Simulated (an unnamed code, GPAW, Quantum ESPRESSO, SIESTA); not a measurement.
## NaMg6Cd (P1, 8 atoms in the cell) computed with different codes at matched settings

Self-consistent single point.

```yaml
crystal:
  lattice:
    - [5.24289, 0.00000, 0.00000]
    - [0.00000, 3.22922, 5.55255]
    - [0.00000, -3.22922, 5.55255]
  atoms:
    - { symbol: Na, position: [0.01125, 0.82899, 0.82427] }
    - { symbol: Mg, position: [0.02475, 0.35689, 0.83411] }
    - { symbol: Mg, position: [0.98372, 0.84593, 0.31957] }
    - { symbol: Mg, position: [0.00263, 0.30686, 0.35973] }
    - { symbol: Mg, position: [0.50537, 0.18864, 0.66041] }
    - { symbol: Mg, position: [0.49123, 0.64673, 0.19691] }
    - { symbol: Mg, position: [0.49636, 0.16469, 0.14862] }
    - { symbol: Cd, position: [0.48470, 0.66127, 0.65637] }
```

Shared settings, as the unnamed code writes them: kpoints.mp_grid.grid = 3 3 3; scf.occupations.method = gaussian; scf.occupations.width = 0.2 eV. Potentials and cutoffs stand in the table.

| code | model | pressure (GPa) | largest force (eV/Å) | cutoff |
|---|---|---|---|---|
| SIESTA | LDA PW92, numerical atomic orbitals DZP, PseudoDojo LDA standard norm-conserving potentials (rewritten from UPF to PSML) | -1.79 | 0.728 | grid 350 Ry |
| unnamed code | LDA (PW92), PAW files made with PBE | -1.82 | 0.477 | default |
| GPAW | LDA (Perdew-Wang 92), GPAW PAW datasets LDA (gpaw-data 1.0.1) | -1.85 | 0.473 | 850 eV |
| Quantum ESPRESSO | LDA (PZ), GBRV 1.5 ultrasoft (LDA) pseudopotentials | -1.87 | 0.478 | 40 Ry |

Size of the force on each atom (eV/Å): Sizes of forces hide their directions.

| code | Na1 | Mg2 | Mg3 | Mg4 | Mg5 | Mg6 | Mg7 | Cd8 |
|---|---|---|---|---|---|---|---|---|
| SIESTA | 0.393 | 0.728 | 0.368 | 0.589 | 0.715 | 0.694 | 0.572 | 0.596 |
| unnamed code | 0.321 | 0.477 | 0.189 | 0.426 | 0.423 | 0.420 | 0.360 | 0.335 |
| GPAW | 0.321 | 0.473 | 0.191 | 0.427 | 0.420 | 0.417 | 0.361 | 0.328 |
| Quantum ESPRESSO | 0.323 | 0.478 | 0.188 | 0.428 | 0.424 | 0.421 | 0.362 | 0.336 |

The spread over the programs that give each value: pressure within 0.08 GPa; largest force within 0.255 eV/Å.

SIESTA uses small atom-centred bases, whose incompleteness enters pressures, forces and empty levels differently from a plane-wave cutoff. The unnamed code's pressure is given at a fixed set of plane waves, as the other plane-wave codes print theirs. The same LDA comes in different parametrisations, which differ slightly. In the force vectors, SIESTA (by 0.294) lies more than 0.08 eV/Å from the median of the plane-wave programs.

The shared mesh is coarse (it stands for a supercell whose shortest vector is 16 Å), so the values are not converged in it.

The starting cell comes from a database of computed structures (which also holds hypothetical and non-ambient phases and stackings), without a prior relaxation at this level. Its atoms were displaced at random from the sites of space group no. 38.

Left out of this page: CP2K (unsound by tests on forces, stress, charge or solver warnings).

Keys are those of the unnamed code.
